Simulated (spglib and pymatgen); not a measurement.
## NaAl(SO4)2 structure problem

```cif
data_Al2Na2O16S4
_chemical_formula_sum 'Na2 Al2 S4 O16'
_space_group_name_H-M_alt 'C2/m'
_space_group_IT_number 12
_space_group_name_Hall '-C 2y'
_cell_length_a 7.94366
_cell_length_b 5.06618
_cell_length_c 7.30877
_cell_angle_alpha 90.000
_cell_angle_beta 93.012
_cell_angle_gamma 90.000
loop_
_atom_site_label
_atom_site_type_symbol
_atom_site_symmetry_multiplicity
_atom_site_Wyckoff_symbol
_atom_site_fract_x
_atom_site_fract_y
_atom_site_fract_z
_atom_site_occupancy
Na1 Na 2 c 0.50000 0.50000 0.50000 1
Al1 Al 2 a 0.00000 0.00000 0.00000 1
S1 S 4 i 0.36268 0.00000 0.21130 1
O1 O 4 i 0.29884 0.00000 0.39318 1
O2 O 8 j 0.47101 0.24023 0.18792 1
O3 O 4 i 0.23023 0.00000 0.06034 1
```

### Question
Compute the powder pattern for neutron radiation (λ = 1.5401 Å).

### Answer
Simulated powder pattern, neutron, λ = 1.5401 Å (kinematic, ideal powder, no thermal factors, coherent scattering alone; the 30 strongest lines at most, above 1 %, up to 2θ = 90°):

| 2θ (°) | I/Imax (%) | hkl |
|---|---|---|
| 12.11 | 58 | (001) |
| 23.82 | 73 | (-1 1 1) |
| 24.42 | 37 | (111) |
| 26.10 | 42 | (201) |
| 38.36 | 23 | (310) |
| 42.18 | 30 | (-1 1 3) |
| 42.29 | 100 | (220) |
| 42.51 | 23 | (-2 0 3) |
| 43.44 | 64 | (022) |
| 44.66 | 37 | (203) |
| 45.70 | 37 | (400) |
| 48.75 | 36 | (-2 2 2) |
| 52.06 | 40 | (023) |
| 53.69 | 27 | (402) |
| 54.15 | 28 | (-2 0 4) |
| 61.13 | 21 | (421) |
| 63.68 | 23 | (005) |
| 63.78 | 34 | (-4 2 2) |
| 65.96 | 47 | (422) |
| 73.30 | 25 | (423) |
| 74.89 | 54 | (040) |
| 78.19 | 23 | (-2 2 5) |
| 78.94 | 21 | (-4 2 4) |
| 80.24 | 29 | (-5 1 4) |
| 81.58 | 25 | (-1 1 6) |
| 82.94 | 22 | (424) |
| 84.17 | 36 | (621)+(-5 3 1) |
| 84.42 | 35 | (206) |
| 85.79 | 44 | (-6 2 2) |
| 89.99 | 29 | (-4 2 5) |

Coordinates from mp-1210191 of the Materials Project (computed, not measured). Worked out with spglib and pymatgen to 0.01 Å.
